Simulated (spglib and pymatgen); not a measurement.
Film: CaRhO3, Cmcm (No. 63), a = 3.1131 Å, b = 9.8019 Å, c = 7.2976 Å, α = β = γ = 90.00°.

Substrate: Al2O3, R-3c, hexagonal axes (No. 167), a = b = 4.8050 Å, c = 13.1162 Å, α = β = 90.00°, γ = 120.00°; face (110).

Find a small coincidence cell for low-index faces of CaRhO3 on Al2O3 (110), and its misfit.

This is not unique; one that fits is lattice matching after Zur and McGill, cells up to 250 Å², about 3 % in length and 1 % in angle, strain as put on the film; geometry alone, chemistry at the interface ignored.

```
film face  film meshes  substrate meshes  area (Å²)  side 1 (Å)  side 2 (Å)  angle (°)  strain 1 (%)  strain 2 (%)
---------  -----------  ----------------  ---------  ----------  ----------  ---------  ------------  ------------
(100)             none                 –          –           –           –          –             –             –
(010)             none                 –          –           –           –          –             –             –
(001)               15                 6      218.3        9.17       23.85       86.1          -1.8          -2.9
(110)             none                 –          –           –           –          –             –             –
```

Al2O3: Structure: Materials Project mp-1143, relaxed with DFT.

Coordinates from mp-1078659 of the Materials Project (computed, not measured). Worked out with spglib and pymatgen to 0.01 Å.
